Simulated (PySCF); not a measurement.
A structure optimised at PBE-D3(BJ)/def2-SVP, used in a PySCF frequency run:

```
Si
C 1 1.8621
H 2 1.1078 1 109.93
H 2 1.1078 3 109.04 1 -120.57
H 2 1.1082 3 109.08 4 -119.04
Cl 1 2.0712 2 110.34 3 60.19
Cl 1 2.0712 2 110.34 3 179.77
Br 1 2.2308 2 110.41 3 -60.02
```

Question: Write its SMILES, formula and point group.

Answer: C[Si](Cl)(Cl)Br, CH3BrCl2Si, Cs

Question: What are its rotational constants (standard atomic weights)?

Answer: 1.6761, 1.0644, 0.87745 GHz
